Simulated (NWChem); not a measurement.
Molecule: C₃H₅B; SMILES CBC#C

```xyz
9

B     -0.6016     0.5627    -0.0082
C     -0.1472    -0.8884    -0.0018
C      0.2175    -2.0530     0.0012
H      0.5358    -3.0805     0.0038
H     -1.7955     0.7726     0.0144
C      0.3883     1.7707    -0.0127
H      0.2681     2.2959     0.9543
H      0.0917     2.5137    -0.7722
H      1.4483     1.5129    -0.1381
```
Atoms are numbered in this order, from 1.

Computed with NWChem. Pople sets run with spherical d functions. The geometry was optimised at PBE0/def2-SVP. GIAO values for the isolated, static molecule; σ is the absolute isotropic shielding, δ = σ(reference) − σ with the isolated reference molecule computed at the same levels (11B: boron trifluoride, 13C: tetramethylsilane, 1H: tetramethylsilane).

For level Hartree-Fock/6-31G*:

* **δ B1 (ppm)**: 55.8
* **δ C2 (ppm)**: 72.7
* **δ C3 (ppm)**: 126.2
* **δ H4 (ppm)**: 5.29
* **δ H5 (ppm)**: 6.56
* **δ C6 (ppm)**: 11.7
* **δ H7 (rotor mean) (ppm)**: 0.95

Task: Estimate the same quantities for level BHandHLYP/pcSseg-1.

Result: The δ B1 (ppm) is 59.0 and the δ C2 (ppm) is 93.3. The δ C3 (ppm) comes out as 133.8 and the δ H4 (ppm) is 4.95. The δ H5 (ppm) is 6.37. The δ C6 (ppm) is 15.3 and the δ H7 (rotor mean) (ppm) is 1.09.
